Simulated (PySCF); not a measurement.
Vertical excitations of a molecule C4H4Cl2 from PySCF with TDA-B3LYP/def2-SVPD, as energy in eV (oscillator strength): 5.46 (0.000), 5.66 (0.000), 5.70 (0.514), 5.74 (0.000), 6.36 (0.000), 6.41 (0.000), 6.65 (0.000), 6.97 (0.000), 7.11 (0.174), 7.25 (0.006). Lowest triplet (TDA): 3.08 eV. Geometry optimised at B3LYP-D3(BJ)/def2-SVP. The values are those of a single conformer.

Problem. Identify the compound among the candidates.
A. C=C(Cl)C(=C)Cl
B. CC(Cl)=C=CCl
C. C=C=C(Cl)CCl
D. ClC=C=CCCl

Solution. A, C=C(Cl)C(=C)Cl
